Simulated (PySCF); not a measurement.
Gas-phase reaction: 4 GeF2 + 2 O ⇌ 2 GeF4 + Ge2O2

Energies from PySCF, thermal terms from the rigid-rotor harmonic-oscillator model, ideal gas at 1 bar. † marks an energy on the PBE0/def2-TZVP geometry and frequencies; other levels use their own. CCSD(T) freezes the core. Open shells (unrestricted): O (multiplicity 3, electronic degeneracy 9); the rest are closed-shell singlets. Spin-orbit splitting is ignored; it lowers the true energy and changes the entropy of O. B3LYP is the form with VWN-RPA correlation. Ge: all electrons, no relativistic terms. Ge2O2: computed as isolated molecules; such fragments, hydroxides, amides, oligomers or adducts are transient or little studied in the gas. CCSD(T) isn't extrapolated to the basis-set limit; its ΔH°(298 K) is -999.8 kJ in def2-SVP and -1085.8 kJ in def2-TZVPP. The harmonic model lacks anharmonicity and excited electronic states, which grow with temperature; levels with a mode under 35 cm⁻¹ are left out.

| level | ΔE electronic, kJ | ΔH°(298 K), kJ | ΔS°(298 K), J/K | ΔG°(1400 K), kJ |
|---|---|---|---|---|
| B3LYP/def2-TZVP† | -972 | -952 | -504 | -257 |
| BLYP/def2-TZVP† | -946 | -926 | -504 | -232 |
| CCSD(T)/def2-SVP† | -1020 | -1000 | -504 | -305 |
| PBE/def2-SVP | -1076 | -1058 | -496 | -376 |
| PBE/def2-TZVP† | -1058 | -1037 | -504 | -343 |
| PBE0/def2-SVP† | -1041 | -1020 | -504 | -326 |
| PBE0/def2-TZVP | -1048 | -1028 | -504 | -333 |
| r2SCAN/def2-TZVP† | -1095 | -1074 | -504 | -380 |
| ωB97M-V/def2-TZVP† | -1049 | -1028 | -504 | -334 |
| ωB97X-V/def2-TZVP† | -1079 | -1059 | -504 | -364 |
ΔH° is lowest at r2SCAN/def2-TZVP† and highest at BLYP/def2-TZVP†. No reference value is set beside these.
